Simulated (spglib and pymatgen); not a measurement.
Ce6Mg23Sn: one structure

Consider the following.

```cif
data_Ce6Mg23Sn
_chemical_formula_sum 'Ce6 Mg23 Sn1'
_space_group_name_H-M_alt 'P 1'
_space_group_IT_number 1
_cell_length_a 10.24420
_cell_length_b 10.24420
_cell_length_c 10.24420
_cell_angle_alpha 60.000
_cell_angle_beta 60.000
_cell_angle_gamma 60.000
loop_
_space_group_symop_operation_xyz
  'x, y, z'
loop_
_atom_site_label
_atom_site_type_symbol
_atom_site_fract_x
_atom_site_fract_y
_atom_site_fract_z
_atom_site_occupancy
Ce1 Ce 0.78244 0.78244 0.21756 1
Ce2 Ce 0.21756 0.21756 0.78244 1
Ce3 Ce 0.21756 0.78244 0.78244 1
Ce4 Ce 0.78244 0.21756 0.21756 1
Ce5 Ce 0.78244 0.21756 0.78244 1
Ce6 Ce 0.21756 0.78244 0.21756 1
Mg1 Mg 0.83089 0.83089 0.50733 1
Mg2 Mg 0.16911 0.16911 0.49267 1
Mg3 Mg 0.16911 0.49267 0.16911 1
Mg4 Mg 0.83089 0.50733 0.83089 1
Mg5 Mg 0.83089 0.83089 0.83089 1
Mg6 Mg 0.16911 0.16911 0.16911 1
Mg7 Mg 0.49267 0.16911 0.16911 1
Mg8 Mg 0.50733 0.83089 0.83089 1
Mg9 Mg 0.62138 0.62138 0.13586 1
Mg10 Mg 0.37862 0.37862 0.86414 1
Mg11 Mg 0.37862 0.86414 0.37862 1
Mg12 Mg 0.62138 0.13586 0.62138 1
Mg13 Mg 0.62138 0.62138 0.62138 1
Mg14 Mg 0.37862 0.37862 0.37862 1
Mg15 Mg 0.86414 0.37862 0.37862 1
Mg16 Mg 0.13586 0.62138 0.62138 1
Mg17 Mg 0.00000 0.00000 0.50000 1
Mg18 Mg 0.50000 0.50000 0.00000 1
Mg19 Mg 0.50000 0.00000 0.00000 1
Mg20 Mg 0.00000 0.50000 0.50000 1
Mg21 Mg 0.00000 0.50000 0.00000 1
Mg22 Mg 0.50000 0.00000 0.50000 1
Mg23 Mg 0.50000 0.50000 0.50000 1
Sn1 Sn 0.00000 0.00000 0.00000 1
```

Question: Reduce this cell to its standard setting and name the space group.

Answer: Cubic, point group m-3m, Pearson symbol cF120; the primitive cell holds 30 atoms. Sites, in one of the equivalent choices of origin:

Space group Fm-3m (No. 225); a = b = c = 14.4875 Å, α = β = γ = 90.00°

```
atom  site  symmetry       x       y       z
----  ----  --------  ------  ------  ------
Ce     24e      4m.m  0.0000  0.0000  0.2176
Mg     32f       .3m  0.1691  0.1691  0.1691
Mg     32f       .3m  0.3786  0.3786  0.3786
Mg     24d      m.mm  0.0000  0.2500  0.2500
Mg      4b      m-3m  0.5000  0.5000  0.5000
Sn      4a      m-3m  0.0000  0.0000  0.0000
```

The structure is the DFT-relaxed one (GGA, GGA+U or r2SCAN) of Materials Project entry mp-1192818. (spglib and pymatgen; tolerance 0.01 Å.)
